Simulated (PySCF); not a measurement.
Gas-phase reaction: 2 SiCl + 3 F2 → SiCl2F2 + SiF4

Energies from PySCF (xtb for GFN2), thermal terms from the rigid-rotor harmonic-oscillator model, ideal gas at 1 bar. † marks an energy on the PBE0/def2-TZVP geometry and frequencies; other levels use their own. CCSD(T) freezes the core. Open shells (unrestricted): SiCl (multiplicity 2); the rest are closed-shell singlets. GFN2 has no spin-polarisation term. Spin-orbit splitting is ignored; it lowers the true energy and changes the entropy of SiCl. CCSD(T) isn't extrapolated to the basis-set limit.

GFN2-xTB gives ΔH°(298 K) = -2515 kJ.

Question: What do ωB97X-V/def2-TZVP†, CCSD(T)/def2-TZVPP†, r2SCAN/def2-TZVP† give?

Answer: ωB97X-V/def2-TZVP†: -3002 kJ; CCSD(T)/def2-TZVPP†: -2999 kJ; r2SCAN/def2-TZVP†: -3007 kJ. For scale, ΔH°(298 K) is -2515 kJ at this level, -3003 kJ at ωB97M-V/def2-TZVP†, and runs from -3145 to -2515 kJ over the 20 levels computed († marks an energy on the PBE0/def2-TZVP geometry).
